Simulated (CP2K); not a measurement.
```
GaAs
1.0
    4.01513     0.00000     0.00000
    2.00757     3.47720     0.00000
    2.00757     1.15907     3.27834
Ga As
1 1
Direct
  0.00508   0.00508   0.00508
  0.25000   0.25000   0.25000
```

Computed with PBEsol, GAPW, pob-TZVP-rev2 basis, all electrons, non-relativistic in CP2K.

The set-up and first iterations of a CP2K log for GaAs (R3m, 2 atoms in the cell):

```
 GLOBAL| Method name                                                        CP2K
 GLOBAL| Project name                                                       calc
 GLOBAL| Run type                                                   ENERGY_FORCE

 TOTAL NUMBERS AND MAXIMUM NUMBERS

  Total number of            - Atomic kinds:                                   2
                             - Atoms:                                          2
                             - Shell sets:                                    30
                             - Shells:                                        30
                             - Primitive Cartesian functions:                 75
                             - Cartesian basis functions:                     90
                             - Spherical basis functions:                     82

  Maximum angular momentum of the orbital basis functions:                     2

   [... lines left out ...]
                        eps_scf:                                        1.00E-06
                        eps_diis:                                       1.00E-01
                        eps_eigval:                                     1.00E-05
                        level_shift [a.u.]:                             0.000000
                        added MOs                                        11    0
                        Mixing method:                            BROYDEN_MIXING
                                                charge density mixing in g-space
                        Smear method:                                FERMI_DIRAC
                        Electronic temperature [K]:                        232.1
                        Electronic temperature [a.u.]:                  7.35E-04
                        Accuracy threshold:                             1.00E-10
                        No outer SCF

 Extrapolation method: initial_guess

 Number of electrons:                                                         64
 Number of occupied orbitals:                                                 32
 Number of molecular orbitals:                                                43

 Number of orbital functions:                                                 82
 Number of independent orbital functions:                                     82
 SCF WAVEFUNCTION OPTIMIZATION

  Step     Update method      Time    Convergence         Total energy    Change
     1 NoMix/Diag. 0.30E+00      -     2.47562646     -4157.4082134306 -4.16E+03
     2 Broy./Diag. 0.30E+00      -     0.05694506     -4158.3752622242 -9.67E-01
     3 Broy./Diag. 0.30E+00      -     0.07272277     -4157.7315021740  6.44E-01
     4 Broy./Diag. 0.30E+00      -     0.06298889     -4157.0524599581  6.79E-01
     5 Broy./Diag. 0.30E+00      -     0.08698378     -4157.6208480832 -5.68E-01
     6 Broy./Diag. 0.30E+00      -     0.11252775     -4156.4085428807  1.21E+00
```

Problem. Will this run converge, and how will it end?

Solution. The run ended unconverged after 100 iterations. It gives no final result for the task that was set. The log goes on:

```
   [... 90 lines left out ...]
    97 Broy./Diag. 0.30E+00      -    10.01843050     -4140.2429477635 -4.04E+01
    98 Broy./Diag. 0.30E+00      -    10.03509851     -4099.9011932378  4.03E+01
    99 Broy./Diag. 0.30E+00      -    10.03512028     -4140.3027262170 -4.04E+01
   100 Broy./Diag. 0.30E+00      -    10.05600029     -4099.8872029996  4.04E+01
  Leaving inner SCF loop after reaching   100 steps.

  Overlap energy of the core charge distribution:               0.00000008043645
  Self energy of the core charge distribution:              -1144.02280684341258
  Core Hamiltonian energy:                                  -3364.32503515832195
  Hartree energy:                                              80.25188525552360
  Exchange-correlation energy:                                -27.36443695365072

  GAPW| Exc from hard and soft atomic rho1:                  -142.13817210769099
  GAPW| local Eh = 1 center integrals:                        497.71136272747356
  Electronic entropic energy:                                  -0.00029417068137
  Fermi energy:                                                 0.89135996367839

  Total energy:                                             -4099.88720299964189
  Total energy (extrapolated to T->0):                      -4099.88705591430153

   [... lines left out ...]
 * /| |                                                                        *
 * / \                                                            qs_scf.F:702 *
 *******************************************************************************

 ===== Routine Calling Stack =====

            4 scf_env_do_scf
            3 qs_energies
            2 qs_forces
            1 CP2K
Abort(1) on node 0 (rank 0 in comm 0): application called MPI_Abort(MPI_COMM_WORLD, 1) - process 0
```

The starting cell has typed, rounded lattice constants, without a prior relaxation at this level. Its lattice was rescaled by up to half a per cent. One atom was moved a little off its site on purpose. Values carry the incompleteness of an atom-centred basis.

The run was DFT PBEsol, GAPW, pob-TZVP-rev2 basis, all electrons, non-relativistic. Main settings of its input:

CUTOFF: 400 Ry
REL_CUTOFF: 50 Ry
SMEAR/METHOD: FERMI_DIRAC
ELECTRONIC_TEMPERATURE: 232.09 K
KPOINTS/SCHEME: MONKHORST-PACK 3 3 3
XC_FUNCTIONAL: PBE:PBESOL
Ga/BASIS_SET: pob-TZVP-rev2
Ga/POTENTIAL: ALL
As/BASIS_SET: pob-TZVP-rev2
As/POTENTIAL: ALL
METHOD: GAPW
EPS_DEFAULT: 1e-11
